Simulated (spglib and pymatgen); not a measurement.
**CsAuCl4 in C2/c**

Space group C2/c (No. 15); a = 13.0525 Å, b = 6.2552 Å, c = 9.8928 Å, α = 90.00°, β = 104.84°, γ = 90.00°

| atom | site | symmetry | x | y | z |
|---|---|---|---|---|---|
| Cs | 4e | 2 | 0.0000 | 0.7038 | 0.2500 |
| Au | 4d | -1 | 0.2500 | 0.2500 | 0.5000 |
| Cl | 8f | 1 | 0.0697 | 0.2043 | 0.4304 |
| Cl | 8f | 1 | 0.2266 | 0.4635 | 0.1359 |

Question: How many optical modes are there at Γ, of which symmetry, and which show in IR and Raman spectra?

Answer: Point group 2/m, 12 atoms in the primitive cell, 36 modes. Γ = 7Ag + 8Bg + 10Au + 11Bu. Acoustic: Au + 2Bu. IR active: 9Au + 9Bu. Raman active: 7Ag + 8Bg. Silent: none. (Labels as in phonopy's character tables, standard setting.)

Question: Can this crystal be polar, piezoelectric or chiral, and how many independent tensor components has it?

Answer: 
| Quantity | Value |
|---|---|
| Point group | 2/m |
| Centre of inversion | yes |
| Chiral (Sohncke) group | no |
| Spontaneous polarisation | forbidden |
| Dielectric tensor | 4 independent; non-zero ε11, ε22, ε33, ε13 |
| Piezoelectric tensor | all zero |
| Elastic tensor | 13 independent; non-zero C11, C12, C13, C15, C22, C23, C25, C33, C35, C44, C46, C55, C66 |

(Cartesian frame: b along y, a along x; Voigt indices.)

Structure: Materials Project mp-1095499, relaxed with DFT. (spglib and pymatgen; tolerance 0.01 Å.)
